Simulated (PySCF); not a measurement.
Gas-phase reaction: 2 SiOF2 + O2 + N = Si2N + 4 FO

Energies from PySCF, thermal terms from the rigid-rotor harmonic-oscillator model, ideal gas at 1 bar. † marks an energy on the PBE0/def2-TZVP geometry and frequencies. Open shells (unrestricted): O2 (multiplicity 3), N (multiplicity 4), Si2N (multiplicity 2), FO (multiplicity 2); the rest are closed-shell singlets. Spin-orbit splitting is ignored; it lowers the true energy and changes the entropy of Si2N, FO. B3LYP is the form with VWN-RPA correlation. SiOF2: computed as isolated molecules; such fragments, hydroxides, amides, oligomers or adducts are transient or little studied in the gas.

B3LYP/def2-TZVP† gives ΔH°(298 K) = 2028 kJ.

Q: What do PBE/def2-TZVP†, LDA/def2-TZVP†, BLYP/def2-TZVP† give?

A: PBE/def2-TZVP†: 1940 kJ; LDA/def2-TZVP†: 2056 kJ; BLYP/def2-TZVP†: 1930 kJ. For scale, ΔH°(298 K) is 2028 kJ at this level, 2093 kJ at ωB97M-V/def2-TZVP†, and runs from 1835 to 2163 kJ over the 14 levels computed.
